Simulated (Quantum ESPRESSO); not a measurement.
# EuRh3C with and without spin polarisation, part 2 of 2

Aim: the moments that EuRh3C holds when they start parallel.

Quantum ESPRESSO 7.5; PBE with U = 3.6 eV on Eu f (atomic projectors); plane waves with SSSP 1.3 efficiency PBE potentials, no spin-orbit coupling.

So far, absolute magnetization (μB): step 2 (start 1: ferro +) 7.28.

## 3. Start 2: no spin polarisation

pw.in reads:

```
&CONTROL
  calculation = 'scf'
  prefix = 'pwscf'
  outdir = './tmp'
  pseudo_dir = './pseudo'
  disk_io = 'nowf'
  tprnfor = .true.
  tstress = .true.
/
&SYSTEM
  ibrav = 0
  celldm(1) = 8
  nat = 5
  ntyp = 3
  ecutwfc = 60
  ecutrho = 400
  nbnd = 47
  occupations = 'smearing'
  smearing = 'gaussian'
  degauss = 0.00999582
/
&ELECTRONS
  conv_thr = 1d-08
  electron_maxstep = 150
  mixing_beta = 0.3
  startingwfc = 'random'
/
ATOMIC_SPECIES
Eu    151.9640 Eu.paw.z_17.atompaw.wentzcovitch.v1.2.upf
Rh    102.9055 Rh_ONCV_PBE-1.0.oncvpsp.upf
C      12.0110 C.pbe-n-kjpaw_psl.1.0.0.UPF
CELL_PARAMETERS alat
   0.9975535871985    0.0000000000000    0.0000000000000
   0.0000000000000    0.9975535871985    0.0000000000000
   0.0000000000000    0.0000000000000    0.9975535871985
ATOMIC_POSITIONS crystal
Eu      0.0000000000    0.0000000000    0.0000000000
Rh      0.0000000000    0.5000000000    0.5000000000
Rh      0.5000000000    0.5000000000    0.0000000000
Rh      0.5000000000    0.0000000000    0.5000000000
C       0.5000000000    0.5000000000    0.5000000000
K_POINTS automatic
6 6 6 0 0 0
HUBBARD {atomic}
U Eu-4f 3.6000
```

Command:

```console
> OMP_NUM_THREADS=1 mpirun -n 4 pw.x -nk 4 -in pw.in > pw.out
```

Output:

```text
[banner, memory and clock lines left out]
Program PWSCF v.7.5 starts

     file Eu.paw.z_17.atompaw.wentzcovitch.v1.2.upf: wavefunction(s)  6S 0P 5D 0D 4F 0F renormalized
     file C.pbe-n-kjpaw_psl.1.0.0.UPF: wavefunction(s)  2S 2P renormalized
     Message from routine setup:
     using ibrav=0 with symmetry is DISCOURAGED, use correct ibrav instead

     bravais-lattice index     =            0
     lattice parameter (alat)  =       8.0000  a.u.
     unit-cell volume          =     508.2515 (a.u.)^3
     number of atoms/cell      =            5
     number of atomic types    =            3
     number of electrons       =        72.00
     number of Kohn-Sham states=           47
     kinetic-energy cutoff     =      60.0000  Ry
     charge density cutoff     =     400.0000  Ry
     scf convergence threshold =      1.0E-08
     mixing beta               =       0.3000
     number of iterations used =            8  plain     mixing
     Exchange-correlation= SLA  PW   PBX  PBC
                           (   1   4   3   4   0   0   0)
     Hubbard projectors: atomic
     Hubbard parameters of DFT+U (Dudarev formulation) in eV:
     U(Eu-4f) =  3.6000

     Internal variables: lda_plus_u =T, lda_plus_u_kind = 0

     Internal variables: orbital_resolved =F, hub_pot_fix =F, apply_U = F

     celldm(1)=   8.000000  celldm(2)=   0.000000  celldm(3)=   0.000000
     celldm(4)=   0.000000  celldm(5)=   0.000000  celldm(6)=   0.000000

     crystal axes: (cart. coord. in units of alat)
               a(1) = (   0.997554   0.000000   0.000000 )
               a(2) = (   0.000000   0.997554   0.000000 )
               a(3) = (   0.000000   0.000000   0.997554 )

     reciprocal axes: (cart. coord. in units 2 pi/alat)
               b(1) = (  1.002452  0.000000  0.000000 )
               b(2) = (  0.000000  1.002452  0.000000 )
               b(3) = (  0.000000  0.000000  1.002452 )

     PseudoPot. # 1 for Eu read from file:
     Eu.paw.z_17.atompaw.wentzcovitch.v1.2.upf
     Pseudo is Projector augmented-wave + core cor, Zval = 17.0

     PseudoPot. # 2 for Rh read from file:
     Rh_ONCV_PBE-1.0.oncvpsp.upf
     Pseudo is Norm-conserving, Zval = 17.0

     PseudoPot. # 3 for C  read from file:
     C.pbe-n-kjpaw_psl.1.0.0.UPF
     Pseudo is Projector augmented-wave + core cor, Zval =  4.0

     atomic species   valence    mass     pseudopotential
     Eu               17.00   151.96400     Eu( 1.00)
     Rh               17.00   102.90550     Rh( 1.00)
     C                 4.00    12.01100     C ( 1.00)

     48 Sym. Ops., with inversion, found

   Cartesian axes

     site n.     atom                  positions (alat units)
         1        Eu     tau(   1) = (   0.0000000   0.0000000   0.0000000  )
         2        Rh     tau(   2) = (   0.0000000   0.4987768   0.4987768  )
         3        Rh     tau(   3) = (   0.4987768   0.4987768   0.0000000  )
         4        Rh     tau(   4) = (   0.4987768   0.0000000   0.4987768  )
         5        C      tau(   5) = (   0.4987768   0.4987768   0.4987768  )

     number of k points=    20  Gaussian smearing, width (Ry)=  0.0100
                       cart. coord. in units 2pi/alat
        k(    1) = (   0.0000000   0.0000000   0.0000000), wk =   0.0092593
        k(    2) = (   0.0000000   0.0000000   0.1670754), wk =   0.0555556
        k(    3) = (   0.0000000   0.0000000   0.3341508), wk =   0.0555556
        k(    4) = (   0.0000000   0.0000000  -0.5012262), wk =   0.0277778
        k(    5) = (   0.0000000   0.1670754   0.1670754), wk =   0.1111111
        [... 15 further k-points ...]

     Dense  grid:    68699 G-vectors     FFT dimensions: (  54,  54,  54)

     Smooth grid:    31919 G-vectors     FFT dimensions: (  40,  40,  40)

     Check: negative core charge=   -0.000002

     Initial potential from superposition of free atoms

     starting charge      71.9939, renormalised to      72.0000

     STARTING HUBBARD OCCUPATIONS:

     =================== HUBBARD OCCUPATIONS ===================
     ------------------------ ATOM    1 ------------------------
     Tr[ns(  1)] =   6.00000
     [... lines left out ...]
     Number of occupied Hubbard levels =    6.0000

     Atomic wfc used for Hubbard projectors are NOT orthogonalized

     Starting wfcs are random
     Checking if some PAW data can be deallocated...

     Self-consistent Calculation

     iteration #  1     ecut=    60.00 Ry     beta= 0.30
     Davidson diagonalization with overlap
     ethr =  1.00E-02,  avg # of iterations = 11.0

     =================== HUBBARD OCCUPATIONS ===================
     ------------------------ ATOM    1 ------------------------
     Tr[ns(  1)] =   5.65872
     [... lines left out ...]
     Number of occupied Hubbard levels =    5.6587

     Threshold (ethr) on eigenvalues was too large:
     Diagonalizing with lowered threshold

     Davidson diagonalization with overlap
     ethr =  8.70E-04,  avg # of iterations =  3.8

     total energy              =   -1310.52503369 Ry
     estimated scf accuracy    <       0.81858039 Ry

     iteration #  2     ecut=    60.00 Ry     beta= 0.30
     Davidson diagonalization with overlap
     ethr =  1.14E-03,  avg # of iterations =  2.8

     total energy              =   -1309.89178682 Ry
     estimated scf accuracy    <      47.63456005 Ry

     [... further iterations left out ...]

     iteration # 31     ecut=    60.00 Ry     beta= 0.30
     Davidson diagonalization with overlap
     ethr =  2.23E-10,  avg # of iterations =  1.8

     total energy              =   -1310.92450578 Ry
     estimated scf accuracy    <       0.00000002 Ry

     iteration # 32     ecut=    60.00 Ry     beta= 0.30
     Davidson diagonalization with overlap
     ethr =  2.17E-11,  avg # of iterations =  3.9

     End of self-consistent calculation

     =================== HUBBARD OCCUPATIONS ===================
     ------------------------ ATOM    1 ------------------------
     Tr[ns(  1)] =   6.45486
     [... lines left out ...]
     Number of occupied Hubbard levels =    6.4549
     [... lines left out ...]
     the Fermi energy is    18.9410 ev

!    total energy              =   -1310.92450578 Ry
     estimated scf accuracy    <          1.3E-10 Ry
     smearing contrib. (-TS)   =      -0.03451736 Ry
     internal energy E=F+TS    =   -1310.88998843 Ry

     The total energy is F=E-TS. E is the sum of the following terms:
     one-electron contribution =    -234.27352759 Ry
     hartree contribution      =     166.10677281 Ry
     xc contribution           =     -90.78564666 Ry
     ewald contribution        =    -688.39672627 Ry
     Hubbard energy            =       0.46015013 Ry
     one-center paw contrib.   =    -464.00101083 Ry

     convergence has been achieved in  32 iterations

     Forces acting on atoms (cartesian axes, Ry/au):

     atom    1 type  1   force =     0.00000000    0.00000000    0.00000000
     atom    2 type  2   force =     0.00000000    0.00000000    0.00000000
     atom    3 type  2   force =     0.00000000    0.00000000    0.00000000
     atom    4 type  2   force =     0.00000000    0.00000000    0.00000000
     atom    5 type  3   force =     0.00000000    0.00000000    0.00000000

     Total force =     0.000000     Total SCF correction =     0.000000

     Computing stress (Cartesian axis) and pressure

          total   stress  (Ry/bohr**3)                   (kbar)     P=      -49.97
  -0.00033968   0.00000000   0.00000000          -49.97        0.00        0.00
   0.00000000  -0.00033968   0.00000000            0.00      -49.97        0.00
   0.00000000   0.00000000  -0.00033968            0.00        0.00      -49.97
```

It took 64 s on 4 MPI ranks of Intel Xeon Platinum 8488C (Sapphire Rapids), shared host; peak memory 1.1 GiB.

Numbers from this step:

| Item | Value |
| --- | --- |
| smearing term TS | 0.4696 eV |
| pressure | -4.997 GPa |
| final state | non-magnetic (no spin polarisation) |

## 4. The states side by side

An order is kept where moments of 0.15 μB or more survive with the typed signs; meshes match where a doubled cell samples the same k points as the first cell.

Orders:

```
               start    final state  typed order kept  energy over the lowest (meV a seeded atom)  largest site moment (μB)  net moment (μB a cell of the first run)  mesh matched  CPU time (s)
             ferro +  ferromagnetic               yes                                           0                     6.613                                    6.408           yes         309.9
no spin polarisation   non-magnetic                 -                                       11993                         0                                        0           yes         254.6
```

## 5. Occupations of the corrected shells in the lowest state

Occupations of the Hubbard shells:

```csv
block,type,shell,spin,electrons,occupation numbers
1,Eu,4f,up,6.658,0.893 0.893 0.893 0.993 0.995 0.995 0.995
1,Eu,4f,down,0.0364,0.004 0.005 0.005 0.005 0.006 0.006 0.006
```

## 6. Outcome

| Quantity | Value |
| --- | --- |
| state found | ferromagnetic (from ferro +) |
| largest site moment | 6.61 μB |
| state without moments (under the same U) | 11993 meV a seeded atom higher |

**Reading.** Under a U the spinless run pays the Hubbard penalty of a partly filled shell, so its energy overstates what forming the moments gains. No opposed start was run, so this says nothing of the order that the crystal takes. The 4f shell is half filled, so the spin-only picture is fair. The smearing is not Fermi–Dirac, so its width is no temperature. In another run degenerate orbitals of a corrected shell are partly filled, so under the U its energy may be too high.

[Logs and program files are shortened in this print: banners, set-up blocks, solver, clock and traceback lines can be left out without a mark of their own.]

[Logs are printed without paths, hosts, clocks, repeated set-up lines and the standing remarks that a program may print on its own settings, such as how far it seeks lower states.]

[Hosts, paths, dates, database ids (printed as entryN), source tags and the programs' standing remarks are cut or masked in the printed files.]

[Where a cell is said to come from a database of computed structures, the database is the Materials Project.]
